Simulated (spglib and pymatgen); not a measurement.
```cif
data_Cu4Ge16Zr8
_chemical_formula_sum 'Zr8 Cu4 Ge16'
_space_group_name_H-M_alt 'Cmcm'
_space_group_IT_number 63
_space_group_name_Hall '-C 2c 2'
_cell_length_a 3.83686
_cell_length_b 33.55885
_cell_length_c 3.81197
_cell_angle_alpha 90.000
_cell_angle_beta 90.000
_cell_angle_gamma 90.000
loop_
_atom_site_label
_atom_site_type_symbol
_atom_site_symmetry_multiplicity
_atom_site_Wyckoff_symbol
_atom_site_fract_x
_atom_site_fract_y
_atom_site_fract_z
_atom_site_occupancy
Zr1 Zr 4 c 0.00000 0.32239 0.25000 1
Zr2 Zr 4 c 0.00000 0.04720 0.25000 1
Cu1 Cu 4 c 0.00000 0.25009 0.75000 1
Ge1 Ge 4 c 0.00000 0.11320 0.75000 1
Ge2 Ge 4 c 0.00000 0.20244 0.25000 1
Ge3 Ge 4 c 0.00000 0.47282 0.25000 1
Ge4 Ge 4 c 0.00000 0.61285 0.25000 1
```

Problem. Which lines does a powder of this crystal give with Fe Kα radiation (λ = 1.93735 Å)?

Solution. Simulated powder pattern, Fe Kα, λ = 1.93735 Å (kinematic, ideal powder, no thermal factors, no anomalous dispersion; the 30 strongest lines at most, above 1 %, up to 2θ = 90°):

```csv
2θ (°),I/Imax (%),hkl
6.62,3.0,(020)
32.41,2.1,(041)
35.82,1.9,(061)
37.73,8.0,(170)
40.16,3.9,(081)
40.53,3.7,(0 12 0)
45.44,3.6,(151)
47.67,14,(0 14 0)
47.86,4.6,(1 11 0)
48.57,100,(171)
50.88,3.4,(0 12 1)
52.53,2.6,(191)
57.03,5.1,(0 14 1)
60.16,2.9,(1 15 0)
60.65,16,(200)
61.09,16,(002)+(220)
68.38,1.5,(1 15 1)
70.67,3.6,(0 18 1)
74.08,2.4,(172)
74.28,3.9,(1 19 0)
75.27,1.3,(281)
75.51,1.3,(2 12 0)
75.91,1.3,(0 12 2)
80.59,6.3,(2 14 0)
80.98,6.2,(0 14 2)
81.12,2.1,(1 11 2)
82.09,1.3,(1 21 0)
83.05,1.8,(2 12 1)
88.03,3.3,(2 14 1)
89.51,4.1,(1 21 1)
```

Structure: Materials Project mp-18279, relaxed with DFT. Analysis: spglib and pymatgen, 0.01 Å.
